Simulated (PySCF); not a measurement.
Gas-phase reaction: TiF₄ + 2 O ⇌ TiO₂ + 2 F₂

Energies from PySCF (xtb for GFN2), thermal terms from the rigid-rotor harmonic-oscillator model, ideal gas at 1 bar. † marks an energy on the PBE0/def2-TZVP geometry and frequencies; other levels use their own. CCSD(T) freezes the core. 6-31G* has spherical d functions here. Open shells (unrestricted): O (multiplicity 3, electronic degeneracy 9); the rest are closed-shell singlets. GFN2 has no spin-polarisation term. Spin-orbit splitting is ignored; it lowers the true energy and changes the entropy of O. CCSD(T) isn't extrapolated to the basis-set limit; its ΔH°(298 K) is 839.5 kJ in def2-SVP and 802.0 kJ in def2-TZVPP. The harmonic model lacks anharmonicity and excited electronic states, which grow with temperature; levels with a mode under 35 cm⁻¹ are left out. Warning, large T1 diagnostic: TiF₄, TiO₂ (CCSD(T)/def2-TZVPP†).

ΔH° and ΔS° at 298 K: CCSD(T)/def2-TZVPP† 802 kJ, 32 J/K; GFN2-xTB 436 kJ, 34 J/K; HF/6-31G* 1445 kJ, 36 J/K; HF/def2-TZVP† 1430 kJ, 32 J/K.

Task: With the heat capacities included, give log10 K (1 bar) at 1200, 1600, 1800, 2000, 2500 K from CCSD(T)/def2-TZVPP†, GFN2-xTB, HF/6-31G*, HF/def2-TZVP†.

Result: 
```json
[
 {"T (K)": "1200", "CCSD(T)/def2-TZVPP†": "-33.9", "GFN2-xTB": "-17.8", "HF/6-31G*": "-61.8", "HF/def2-TZVP†": "-61.3"},
 {"T (K)": "1600", "CCSD(T)/def2-TZVPP†": "-25.4", "GFN2-xTB": "-13.3", "HF/6-31G*": "-46.3", "HF/def2-TZVP†": "-46.0"},
 {"T (K)": "1800", "CCSD(T)/def2-TZVPP†": "-22.6", "GFN2-xTB": "-11.8", "HF/6-31G*": "-41.1", "HF/def2-TZVP†": "-40.9"},
 {"T (K)": "2000", "CCSD(T)/def2-TZVPP†": "-20.4", "GFN2-xTB": "-10.6", "HF/6-31G*": "-37.0", "HF/def2-TZVP†": "-36.8"},
 {"T (K)": "2500", "CCSD(T)/def2-TZVPP†": "-16.4", "GFN2-xTB": "-8.5", "HF/6-31G*": "-29.7", "HF/def2-TZVP†": "-29.5"}
]
```
